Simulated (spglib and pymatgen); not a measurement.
```cif
data_Ho32O48
_chemical_formula_sum 'Ho32 O48'
_space_group_name_H-M_alt 'Ia-3'
_space_group_IT_number 206
_space_group_name_Hall '-I 2b 2c 3'
_cell_length_a 10.52403
_cell_length_b 10.52403
_cell_length_c 10.52403
_cell_angle_alpha 90.000
_cell_angle_beta 90.000
_cell_angle_gamma 90.000
loop_
_atom_site_label
_atom_site_type_symbol
_atom_site_symmetry_multiplicity
_atom_site_Wyckoff_symbol
_atom_site_fract_x
_atom_site_fract_y
_atom_site_fract_z
_atom_site_occupancy
Ho1 Ho 24 d 0.00000 0.25000 0.28232 1
Ho2 Ho 8 a 0.00000 0.00000 0.00000 1
O1 O 48 e 0.09841 0.35861 0.12942 1
```

Question: Treat the ions as point charges Ho +3, O -2: what are the Madelung potentials and the lattice sum per formula unit?

Answer: Ewald energy -159.56 eV per Ho2O3 (-15395 kJ/mol). Potentials: Ho (24d) -31.11 V, Ho (8a) -31.08 V, O (48e) 22.09 V (zero of potential: the cell average). This is the point-charge term alone, without repulsion, polarisation or covalency.

Coordinates from mp-812 of the Materials Project (computed, not measured). Analysis: spglib and pymatgen, 0.01 Å.
